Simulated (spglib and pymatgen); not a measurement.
**SmTaO4: a form to analyse**

```cif
data_O8Sm2Ta2
_chemical_formula_sum 'Sm2 Ta2 O8'
_space_group_name_H-M_alt 'P2/c'
_space_group_IT_number 13
_space_group_name_Hall '-P 2yc'
_cell_length_a 5.20272
_cell_length_b 5.53927
_cell_length_c 5.39398
_cell_angle_alpha 90.000
_cell_angle_beta 96.683
_cell_angle_gamma 90.000
loop_
_atom_site_label
_atom_site_type_symbol
_atom_site_symmetry_multiplicity
_atom_site_Wyckoff_symbol
_atom_site_fract_x
_atom_site_fract_y
_atom_site_fract_z
_atom_site_occupancy
Sm1 Sm 2 e 0.00000 0.23547 0.75000 1
Ta1 Ta 2 f 0.50000 0.30903 0.25000 1
O1 O 4 g 0.72812 0.43873 0.01028 1
O2 O 4 g 0.25482 0.08785 0.10586 1
```

Task: With the formal charges Sm +3, Ta +5, O -2, give the electrostatic site potentials and the Ewald energy per formula unit.

Result: Ewald energy -270.82 eV per SmTaO4 (-26130 kJ/mol). Potentials: Sm (2e) -31.88 V, Ta (2f) -50.86 V, O (4g at 0.728, 0.439, 0.010) 25.50 V, O (4g at 0.255, 0.088, 0.106) 22.43 V (zero of potential: the cell average). This is the point-charge term alone, without repulsion, polarisation or covalency.

Structure: Materials Project mp-12931, relaxed with DFT. By spglib and pymatgen, symprec 0.01 Å.
